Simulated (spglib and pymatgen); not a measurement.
**DyMg₂: one structure**

```cif
data_DyMg2
_chemical_formula_sum 'Dy1 Mg2'
_space_group_name_H-M_alt 'P6/mmm'
_space_group_IT_number 191
_space_group_name_Hall '-P 6 2'
_cell_length_a 5.21229
_cell_length_b 5.21229
_cell_length_c 3.26173
_cell_angle_alpha 90.000
_cell_angle_beta 90.000
_cell_angle_gamma 120.000
loop_
_atom_site_label
_atom_site_type_symbol
_atom_site_symmetry_multiplicity
_atom_site_Wyckoff_symbol
_atom_site_fract_x
_atom_site_fract_y
_atom_site_fract_z
_atom_site_occupancy
Dy1 Dy 1 a 0.00000 0.00000 0.00000 1
Mg1 Mg 2 d 0.33333 0.66667 0.50000 1
```

Task: Compute the powder pattern for Ag Kα radiation (λ = 0.560885 Å).

Result: Simulated powder pattern, Ag Kα, λ = 0.560885 Å (kinematic, ideal powder, no thermal factors, no anomalous dispersion; the 30 strongest lines at most, above 1 %, up to 2θ = 30°):

| 2θ (°) | d (Å) | I/Imax (%) | hkl |
|---|---|---|---|
| 7.12 | 4.514 | 91 | (1 0 -1 0) |
| 9.86 | 3.262 | 9.4 | (0001) |
| 12.18 | 2.644 | 100 | (1 0 -1 1) |
| 12.35 | 2.606 | 62 | (1 1 -2 0) |
| 14.28 | 2.257 | 18 | (2 0 -2 0) |
| 15.83 | 2.036 | 18 | (1 1 -2 1) |
| 17.38 | 1.856 | 39 | (2 0 -2 1) |
| 18.92 | 1.706 | 16 | (2 1 -3 0) |
| 19.80 | 1.631 | 5.8 | (0002) |
| 21.07 | 1.534 | 12 | (1 0 -1 2) |
| 21.38 | 1.512 | 43 | (2 1 -3 1) |
| 21.48 | 1.505 | 14 | (3 0 -3 0) |
| 23.41 | 1.382 | 21 | (1 1 -2 2) |
| 23.69 | 1.366 | 5.8 | (3 0 -3 1) |
| 24.50 | 1.322 | 7.7 | (2 0 -2 2) |
| 24.86 | 1.303 | 8.6 | (2 2 -4 0) |
| 25.89 | 1.252 | 6.6 | (3 1 -4 0) |
| 26.80 | 1.210 | 4.1 | (2 2 -4 1) |
| 27.52 | 1.179 | 11 | (2 1 -3 2) |
| 27.77 | 1.169 | 19 | (3 1 -4 1) |
| 28.78 | 1.128 | 2.4 | (4 0 -4 0) |
| 29.38 | 1.106 | 9.9 | (3 0 -3 2) |

The structure is the DFT-relaxed one (GGA, GGA+U or r2SCAN) of Materials Project entry mp-1183833. Worked out with spglib and pymatgen to 0.01 Å.
